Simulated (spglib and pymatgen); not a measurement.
Space group Im-3 (No. 204); a = b = c = 11.7371 Å, α = β = γ = 90.00°

```tsv
atom	site	symmetry	x	y	z
Rb	12e	mm2..	0.0000	0.5000	0.1711
Na	8c	.-3.	0.2500	0.2500	0.2500
Tl	24g	m..	0.0000	0.1410	0.2378
Tl	2a	m-3.	0.0000	0.0000	0.0000
```

### Question
What layers does a cut along (110) meet, and what is the surface unit cell?

### Answer
Surface mesh 10.165 Å × 10.165 Å, angle 109.5°, area 97.41 Å². The stacking repeats (up to a lateral shift) every 8.299 Å. Layers (atoms within 0.1 Å grouped), per mesh:

```
layer  height (Å)    atoms  gap to next (Å)
-----  ----------  -------  ---------------
1            0.00  Na2 Rb2             1.01
2            1.01       Tl             0.41
3            1.42       Rb             0.76
4            2.18      Tl2             0.55
5            2.73       Rb             0.25
6            2.98      Tl2             0.37
7            3.35       Tl             0.80
8            4.15   Tl Na2             0.80
9            4.95       Tl             0.37
10           5.32      Tl2             0.25
11           5.57       Rb             0.55
12           6.12      Tl2             0.76
13           6.88       Rb             0.41
14           7.29       Tl             1.01
```

Coordinates from mp-1209306 of the Materials Project (computed, not measured). By spglib and pymatgen, symprec 0.01 Å.
